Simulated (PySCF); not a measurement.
Gas-phase reaction: 6 CH2NH → 4 N + 2 (CH3)2NH + C2H4

Computed with PySCF and rigid-rotor harmonic-oscillator thermochemistry at 1 bar. † marks an energy on the PBE0/def2-TZVP geometry and frequencies. MP2 freezes the core. Open shells (unrestricted): N (multiplicity 4); the rest are closed-shell singlets. CH2NH: computed as isolated molecules; such fragments, hydroxides, amides, oligomers or adducts are transient or little studied in the gas. MP2 isn't extrapolated to the basis-set limit; its ΔH°(298 K) is 1211.6 kJ in def2-SVP and 1334.5 kJ in def2-TZVPP. The harmonic model lacks anharmonicity and excited electronic states, which grow with temperature; levels with a mode under 35 cm⁻¹ are left out. Internal rotation in (CH3)2NH is treated as a harmonic vibration of one conformer, which makes the entropy rough.

ΔH° and ΔS° at 298 K: BLYP/def2-TZVP† 1553 kJ, 13 J/K; M06-2X/def2-TZVP† 1346 kJ, 13 J/K; MP2/def2-TZVPP† 1335 kJ, 13 J/K.

**Question.** With the heat capacities included, give log10 K (1 bar) at 800, 1200, 1600, 1800, 2500 K from BLYP/def2-TZVP†, M06-2X/def2-TZVP†, MP2/def2-TZVPP†.

**Answer.** 
```tsv
T (K)	BLYP/def2-TZVP†	M06-2X/def2-TZVP†	MP2/def2-TZVPP†
800	-100.0	-86.5	-85.7
1200	-65.6	-56.6	-56.1
1600	-48.3	-41.5	-41.1
1800	-42.4	-36.4	-36.1
2500	-29.3	-24.9	-24.7
```
